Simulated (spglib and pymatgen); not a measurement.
## YbBrO: one structure

A powder of YbBrO is tetragonal.

Simulated powder pattern, Cu Kα, λ = 1.54184 Å (kinematic, ideal powder, no thermal factors, no anomalous dispersion; the 18 strongest lines at most, above 1 %, up to 2θ = 90°):

```csv
2θ (°),I/Imax (%)
9.68,42
19.43,6.7
26.08,12
31.19,100
34.43,39
39.46,7.1
39.84,9.7
45.85,5.8
46.81,15
49.49,18
53.35,16
59.67,32
65.06,6.8
70.48,8.6
71.82,6.0
72.59,5.6
81.11,6.7
82.88,6.7
```

Question: Assign Miller indices and find the cell.

Answer: Centring P, a = b = 3.6835 Å, c = 9.1348 Å, α = β = γ = 90.00°. Lines: 9.68° (001), 19.43° (002), 26.08° (101), 31.19° (102), 34.43° (110), 39.46° (004), 39.84° (112), 45.85° (113), 46.81° (104), 49.49° (200), 53.35° (114), 59.67° (212), 65.06° (204), 70.48° (214), 71.82° (116), 72.59° (220), 81.11° (302), 82.88° (310). The structure behind the pattern has space group P4/nmm, origin choice 1 (No. 129); the lines alone need not fix it.

Coordinates from mp-601693 of the Materials Project (computed, not measured). By spglib and pymatgen, symprec 0.01 Å.
